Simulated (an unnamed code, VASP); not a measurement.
**HfTaSi2P4Cl2 (2H-HfCl2 under TaSi2P4, AA): VASP beside the unnamed code**

Aim: how closely do two programs agree when they are given the same cell, functional and k mesh? The structure shown is the end of the unnamed-code relaxation below.

Program: the unnamed code. Level of theory: plane waves, with VASP 6.6.1 beside it; single point at PBE with D4. Results are calculated unless marked as measured.

### Step 1. The structure

The cell holds 10 atoms: 2 Cl, 1 Hf, 4 P, 2 Si and 1 Ta. Cell: a = 3.450 Å, b = 3.450 Å, c = 61.804 Å, α = 90.0°, β = 90.0°, γ = 120.0°. Vacuum lies along c.

Structure file:

```cif
data_structure
_symmetry_space_group_name_H-M 'P 1'
_symmetry_Int_Tables_number 1
_cell_length_a 3.4497
_cell_length_b 3.4497
_cell_length_c 61.8044
_cell_angle_alpha 90.000
_cell_angle_beta 90.000
_cell_angle_gamma 120.000
_cell_volume 636.95
loop_
_atom_site_label
_atom_site_type_symbol
_atom_site_fract_x
_atom_site_fract_y
_atom_site_fract_z
_atom_site_occupancy
Cl1 Cl 0.33333 0.66667 0.37305 1
Cl2 Cl 0.33333 0.66667 0.42720 1
Hf3 Hf 0.00000 0.00000 0.40026 1
P4 P 0.00000 0.00000 0.47844 1
P5 P 0.33333 0.66667 0.53115 1
P6 P 0.33333 0.66667 0.57960 1
P7 P 0.00000 0.00000 0.63239 1
Si8 Si 0.33333 0.66667 0.49512 1
Si9 Si 0.33333 0.66667 0.61577 1
Ta10 Ta 0.00000 0.00000 0.55538 1
```

### Step 2. The unnamed code: relaxation, PBE with D4

The unnamed code runs on its default PAW (the set named soft_2) files.

This run makes the geometry at which the two programs are then compared.

Contents of input.yaml:

```yaml
crystal:
  lattice:
    - [3.52035, 0.0, 0.0]
    - [-1.760175, 3.0487125302, 0.0]
    - [0.0, 0.0, 61.8043646208]
  atoms:
    - { symbol: Cl, position: [0.3333333333, 0.6666666667, 0.3753780197] }
    - { symbol: Hf, position: [0.0, 0.0, 0.4037615609] }
    - { symbol: Cl, position: [0.3333333333, 0.6666666667, 0.4321451021] }
    - { symbol: P, position: [0.0, 0.0, 0.4831123764] }
    - { symbol: Si, position: [0.3333333333, 0.6666666667, 0.493539435] }
    - { symbol: P, position: [0.3333333333, 0.6666666667, 0.5276794188] }
    - { symbol: Ta, position: [0.0, 0.0, 0.5538671783], spin: 1.0 }
    - { symbol: P, position: [0.3333333333, 0.6666666667, 0.5800549379] }
    - { symbol: Si, position: [0.3333333333, 0.6666666667, 0.6141949216] }
    - { symbol: P, position: [0.0, 0.0, 0.6246219803] }
  periodic: [true, true, false]
magnetization:
  spin_polarized: true
kpoints:
  mp_grid: { grid: [12, 12, 1] }
hamiltonian:
  xc: pbe
  dispersion: d4
scf:
  occupations: { method: fermi_dirac, width: 0.05 }
  convergence: { dr2_threshold: 1.0e-09 }
relax:
  f_tol: 0.004
  max_steps: 90
  cell: {}
output:
  write_potential: true
  write_density: true
  volumetric_format: npy
```

The run is started by

```sh
> dft run input.yaml --threads 4 --pin off --max-ram 12288MiB --backend cpu --events-out ev --progress --plain --runs-dir out
```

Numbers of over 12 decimals in the logs are rounded to 6 here.

Output:

```text
Warning: relax.cell: scf.convergence.dr2_threshold = 1e-9 eV is looser than the 1.54947054631e-10 eV advised for a relaxation that steers and ends on the stress (1e-10 eV for each atom of the cell: 10, times the square of relax.cell.stress_2d_tol = 0.05 N/m over 25.4 Å (the atoms' height at the walk's start and 5 Å past either face), 1.968e-2 GPa, over a crystal's default 0.05). What an SCF threshold leaves in a stress goes as its square root, and in the free energy as the threshold itself, and one threshold admits the most on a small cell: [figures from the program's tests cut] Set scf.convergence.dr2_threshold to 1.54947054631e-10 eV or tighter. [rest of the remark cut]
Engine: dft, x86_64-unknown-linux-gnu
Pseudopotentials: kind: paw
Pseudopotential: Cl, paw, valence charge 7, recommended cutoff 420 eV (normal), Cl.paw
Pseudopotential: Hf, paw, valence charge 26, recommended cutoff 420 eV (normal), Hf.paw
Pseudopotential: P, paw, valence charge 5, recommended cutoff 420 eV (normal), P.paw
Pseudopotential: Si, paw, valence charge 4, recommended cutoff 420 eV (normal), Si.paw
Pseudopotential: Ta, paw, valence charge 13, recommended cutoff 420 eV (normal), Ta.paw
Functional definition: PBE
  parameter kappa = 0.804
  parameter beta = 0.066725
  exchange = pbe_x(kappa = kappa, mu = beta*pi^2/3)
  correlation = pbe_c(beta = beta)
Crystal: 10 atoms, lattice volume = 663.318 Å³
Basis set: ecut = 420 eV, 12873 PW (Γ), exchange–correlation on 48×48×864 points (8 copies of the dense FFT grid, shifted against one another)
Bands: 51, of which v1, the nominal top of the filled ones, is band 41 counted from 1 (40 counted from 0)
Symmetry: 6 space group operations
Space group: P3m1 (ITA 156), of the structure as read, at distance tolerance 8.7e-5 Å
Magnetic group: BNS 156.49 (UNI 1279), of the structure as read, at distance tolerance 8.7e-5 Å
k-points: 19 of 144 (time reversal used)
Non-local potential: Cl, projectors of the file, l = 0: 2, l = 1: 2, l = 2: 2
Non-local potential: Hf, projectors of the file, l = 0: 3, l = 1: 2, l = 2: 2, l = 3: 3
Non-local potential: P, projectors of the file, l = 0: 2, l = 1: 2, l = 2: 2
Non-local potential: Si, projectors of the file, l = 0: 2, l = 1: 2, l = 2: 2
Non-local potential: Ta, projectors of the file, l = 0: 3, l = 1: 2, l = 2: 2, l = 3: 1
PAW form: soft (Blöchl's): semilocal exchange-correlation on the pseudo side does not see the compensation charge
PAW one-centre angular grid: Cl, 110 points (default); XC on 64 Gauss nodes
PAW one-centre angular grid: Hf, 590 points (default); XC on 64 Gauss nodes
PAW one-centre angular grid: P, 110 points (default); XC on 64 Gauss nodes
PAW one-centre angular grid: Si, 110 points (default); XC on 64 Gauss nodes
PAW one-centre angular grid: Ta, 590 points (default); XC on 64 Gauss nodes
Starting moments: Σ|m| = 1 μB on 1 of 10 sites
Initial wavefunctions: pseudopotential atomic-orbital guess
Functional: x = pbe(κ = 0.804, μ = 0.219515), c = pbe(β = 0.066725)
SCF iter   1: F=—  HF=-32117.128589 eV  |F-HF|=—  |Δ(HF+E_count)|=         —  Δρ=1.42e-2 (↑1.41e-2 ↓1.42e-2)  dr2=1.11e2  dr2_m=7.93e-2  M=0.070 μB ∫|m|=0.485 μB  β_m=0.30  ethr=3.10e-3  ⟨swp⟩=13.9  Hψ=14400  notcnv=0  defer=13
Mixer restart at iter 1: flushing history
preconditioner: auto → LDOS  [metal: Δε(μ)=0.034 eV  Ē_g=10.154 eV  σ=0.050 eV  W_gap=0.17  n_scr=36 (ndim 8)  ℏωp=11.6 eV  f_vac=0.689  D(μ)=3.95/eV (n_scr^D=20)]
spin=Collinear: LDOS preconditioning applied to the charge; magnetization (m = ρ↑ − ρ↓) channel mixes plain (no charge-response kernel on spin).
SCF iter   2: F=—  HF=-32115.106217 eV  |F-HF|=—  |Δ(HF+E_count)|=    2.02e0  Δρ=8.77e-3 (↑8.77e-3 ↓8.71e-3)  dr2=2.74e1  dr2_m=2.63e-2  M=0.307 μB ∫|m|=0.479 μB  β_m=0.46  ethr=3.10e-3  ⟨swp⟩=4.1  Hψ=3710  notcnv=0  defer=103
SCF iter   3: F=—  HF=-32114.592509 eV  |F-HF|=—  |Δ(HF+E_count)|=   5.14e-1  Δρ=2.88e-3 (↑2.88e-3 ↓2.76e-3)  dr2=4.95e-1  dr2_m=3.68e-3  M=0.448 μB ∫|m|=0.492 μB  β_m=0.56  ethr=3.10e-3  ⟨swp⟩=3.6  Hψ=3861  notcnv=0  defer=108
SCF iter   4: F=—  HF=-32114.621713 eV  |F-HF|=—  |Δ(HF+E_count)|=   2.92e-2  Δρ=1.39e-3 (↑1.39e-3 ↓1.18e-3)  dr2=5.70e-2  dr2_m=1.52e-3  M=0.375 μB ∫|m|=0.419 μB  β_m=0.58  ethr=6.11e-4  ⟨swp⟩=4.3  Hψ=4320  notcnv=0  defer=77
[...]
basis re-selected at this cell: Δ(F+E_penalty+E_count) = +8.981e-4 eV, ΔP = -0.014 N/m vs the last step (what re-selecting the basis moved, of the pressure what is left beyond the Pulay correction that the steps carried, after the strain that the cell walked since its last selection, with what the two solves' SCF thresholds leave and, on support functions, any second-order correction that the steps lacked; it is no m [...]
WARN: The output density's exchange-correlation potential varies sharply where the density is thin. Do not read a vacuum level from v_tot or v_xc, or from such a field of the output density. On a cell that repeats whose density bears no net charge and no dipole along the vacuum's axis use v_es (v_loc + v_h of the components); under efield.dipole_correction with no amplitude use v_es + v_field, which holds any externa [...]
SCF converged after 6 iterations
Magnetization: 0.0000 μB (40.5000 up, 40.5000 down)
Absolute magnetization: 0.0000 μB (∫|ρ↑−ρ↓|, with the PAW one-centre terms)
Spin contamination: 0.0000 ħ² per cell (⟨S²⟩ above its minimum at these occupations)
Per-site moments (μB) at R_I (Å): [(-1.7358885982941245e-9, 1.075170), (-2.8338413837599076e-8, 1.070876), (-1.0914274643087478e-8, 1.070876), (6.200280925608103e-8, 0.925157), (1.3740494524259213e-7, 0.918630), (-9.196671981196039e-8, 0.918630), (3.4117604386303864e-6, 1.027761), (-7.36008198621167e-8, 0.922061), (1.4591424634925097e-7, 0.922061), (9.961416638788909e-8, 0.924376)]
Free energy (F): -32116.603106 eV
Harris-Foulkes:  -32116.603106 eV  (|F-HF|=3.97e-10)
Internal energy: -32116.578478 eV  (E = F + TS)
E sigma→0 (E₀):  -32116.590792 eV
Entropy (-TS):   -0.024628 eV (-2.463 meV/atom)
Fermi energy:    -4.614290 eV
--- Per-component energies (eV) ---
  E_band       = -1519.808412
  E_kinetic    = 1480.007394
  E_local      = -552801.741193  (includes V_loc(G=0)·N_el)
  E_nonlocal   = -985.670440
  E_hartree    = 275277.862057
  E_xc         = -1091.272571
  E_vxc        = -1054.001171  (∫ρ·V_xc dr)
  E_paw        = -19944.094304  (= ΣΔE_a)
  E_vpaw       = 1285.870718  (= ΣTr[D̂ρ^β])
  E_aug_tail   = 0.000356  (compensation charges beyond the density's cutoff)
  E_ewald      = 265951.351070
  E_disp       = -3.020846  (pairwise vdW)
  E_smearing   = -0.024628  (= −TS)
  E_closure    = 0.000000  (closes the sum)
  Σ components = -32116.603106   (vs F -32116.603106, Δ=0.00e0)
--- Forces (eV/Å), atoms counted from 1 ---
  atom   1  Cl     0.00000000    -0.00000000     0.00087918
  atom   2  Hf    -0.00000000     0.00000000    -0.00025003
  atom   3  Cl     0.00000000     0.00000000    -0.00130315
  atom   4  P      0.00000000     0.00000000    -0.00190655
  atom   5  Si    -0.00000000    -0.00000000     0.00139076
  atom   6  P      0.00000000     0.00000000     0.00322714
  atom   7  Ta     0.00000000     0.00000000    -0.00088048
  atom   8  P      0.00000000     0.00000000    -0.00197534
  atom   9  Si    -0.00000000    -0.00000000    -0.00058225
  atom  10  P      0.00000000     0.00000000     0.00139929
  max |Σ_I F_I| component: 1.42e-6 eV/Å
--- 2D stress c σ (N/m, compression-positive) ---
       -0.007791       0.000000      -0.000000
        0.000000      -0.007791      -0.000000
       -0.000000      -0.000000      -0.000000
  P = ½ c Tr σ = -0.0078 N/m
--- Band table (eV; the first three rows and the last of 38) ---
  k-point 0 ↑: bands = [... 37 lower, -4.9241, -4.9241, -4.7480, -4.3505, -3.0796, -3.0796, -3.0002, -2.3244, ... 6 higher]
  k-point 1 ↑: bands = [... 37 lower, -5.0816, -5.0776, -4.7809, -4.3510, -3.1546, -2.9970, -2.6383, -2.3795, ... 6 higher]
  k-point 2 ↑: bands = [... 37 lower, -5.4964, -5.4396, -4.9688, -4.4815, -3.1348, -2.7348, -2.4702, -2.2850, ... 6 higher]
  k-point 18 ↓: bands = [... 37 lower, -6.3138, -5.4803, -4.4965, -3.7987, -2.8525, -2.6344, -2.4447, -2.3290, ... 6 higher]
  the weakly bound empty levels are not read free of the cell's end (no_gap_told)
--- Relaxed structure (6 steps of the walk, 6 accepted, 1 SCFs on fresh bases) ---
  F+E_penalty+E_count = -32116.60310559 eV   max|allowed force component| = 3.227e-3 eV/Å   (the final SCF, on the basis selected at the relaxed cell)
  cell:  # Å, volume = 636.9529 Å³
    - [3.449680, -2.615326455825888e-18, 0]
    - [-1.724840, 2.987510, 0]
    - [0, 0, 61.8043646208]
  atoms:
    - { symbol: Cl, position: [0.333333, 0.666667, 0.373051] }
    - { symbol: Hf, position: [-2.2780024883906153e-18, -2.4424906545113828e-17, 0.400255] }
    - { symbol: Cl, position: [0.333333, 0.666667, 0.427198] }
    - { symbol: P, position: [-3.038654484974126e-18, -2.442490654511389e-17, 0.478435] }
    - { symbol: Si, position: [0.333333, 0.666667, 0.495121] }
    - { symbol: P, position: [0.333333, 0.666667, 0.531153] }
    - { symbol: Ta, position: [9.833625379591851e-19, -2.442490654511389e-17, 0.555381] }
    - { symbol: P, position: [0.333333, 0.666667, 0.579602] }
    - { symbol: Si, position: [0.333333, 0.666667, 0.615770] }
    - { symbol: P, position: [5.045826924879106e-18, -2.442490654511388e-17, 0.632388] }
```

Wall time 5 min (4 threads of AMD EPYC 9R14 (Zen 4), shared host); peak memory 1.8 GiB.

[end of part 1 of 3]

[Lines on the potential files, build, host, timing and source positions are cut from VASP's logs without a mark.]

[Logs are printed without paths, hosts, clocks, repeated set-up lines and the standing remarks that a program may print on its own settings, such as how far it seeks lower states.]

[Hosts, paths, dates, database ids (printed as entryN), source tags and the programs' standing remarks are cut or masked in the printed files.]
